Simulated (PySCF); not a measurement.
Gas-phase reaction: WO₃ + H₂O = WO₂(OH)₂

Method: PySCF energies plus ideal-gas RRHO corrections (1 bar). † marks an energy on the PBE0/def2-TZVP geometry and frequencies; other levels use their own. MP2 and CCSD(T) freeze the core. All species are closed-shell singlets. W: scalar-relativistic def2 core potential, no spin-orbit coupling. No R ln 2 is added for the mirror-image form of WO₂(OH)₂. MP2 isn't extrapolated to the basis-set limit; its ΔH°(298 K) is -307.8 kJ in def2-SVP and -314.1 kJ in def2-TZVPP. CCSD(T) isn't extrapolated to the basis-set limit; its ΔH°(298 K) is -333.9 kJ in def2-SVP and -342.5 kJ in def2-TZVPP. The harmonic model lacks anharmonicity and excited electronic states, which grow with temperature; levels with a mode under 35 cm⁻¹ are left out. Warning, large T1 diagnostic: WO₂(OH)₂, WO₃ (CCSD(T)/def2-TZVPP†).

```json
[
 {"level": "CCSD(T)/def2-TZVPP†", "ΔE electronic, kJ": "-346", "ΔH°(298 K), kJ": "-343", "ΔS°(298 K), J/K": "-140", "ΔG°(1200 K), kJ": "-187"},
 {"level": "M06-2X/def2-TZVP†", "ΔE electronic, kJ": "-375", "ΔH°(298 K), kJ": "-372", "ΔS°(298 K), J/K": "-140", "ΔG°(1200 K), kJ": "-216"},
 {"level": "MP2/def2-SVP†", "ΔE electronic, kJ": "-311", "ΔH°(298 K), kJ": "-308", "ΔS°(298 K), J/K": "-140", "ΔG°(1200 K), kJ": "-152"},
 {"level": "PBE/def2-TZVP†", "ΔE electronic, kJ": "-326", "ΔH°(298 K), kJ": "-323", "ΔS°(298 K), J/K": "-140", "ΔG°(1200 K), kJ": "-168"},
 {"level": "PBE0/def2-SVP†", "ΔE electronic, kJ": "-361", "ΔH°(298 K), kJ": "-358", "ΔS°(298 K), J/K": "-140", "ΔG°(1200 K), kJ": "-203"},
 {"level": "PBE0/def2-TZVP", "ΔE electronic, kJ": "-353", "ΔH°(298 K), kJ": "-350", "ΔS°(298 K), J/K": "-140", "ΔG°(1200 K), kJ": "-195"},
 {"level": "ωB97M-V/def2-TZVP†", "ΔE electronic, kJ": "-370", "ΔH°(298 K), kJ": "-367", "ΔS°(298 K), J/K": "-140", "ΔG°(1200 K), kJ": "-212"}
]
```
ΔH° is lowest at M06-2X/def2-TZVP† and highest at MP2/def2-SVP†. No reference value is set beside these.
